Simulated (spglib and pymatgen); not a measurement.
# SmCoC₂ in Amm2

Space group Amm2 (No. 38); a = 3.7157 Å, b = 4.4945 Å, c = 6.0248 Å, α = 90.00°, β = 90.00°, γ = 90.00°

```
atom  site  symmetry       x       y       z
----  ----  --------  ------  ------  ------
Sm      2a       mm2  0.0000  0.0000  0.0033
Co      2b       mm2  0.5000  0.5000  0.8887
C       4e       m..  0.5000  0.3470  0.1965
```

All Sm atoms are moved by 0.15 Å along [111], the rest is kept.

Give the symmetry of the changed crystal and its independent sites.

Triclinic, point group 1 (order 1, from 4), Pearson symbol aP4. Geometry alone; nothing is said of energy. Sites in one of the equivalent settings:

Space group P1 (No. 1); a = 3.7157 Å, b = 3.7583 Å, c = 3.7583 Å, α = 106.55°, β = 90.00°, γ = 90.00°

```tsv
atom	site	symmetry	x	y	z
Sm	1a	1	0.9821	0.9609	0.0033
Co	1a	1	0.5000	0.6113	0.3887
C	1a	1	0.5000	0.1505	0.5435
C	1a	1	0.5000	0.4565	0.8495
```

Structure: Materials Project mp-999190, relaxed with DFT. Analysis: spglib and pymatgen, 0.01 Å.
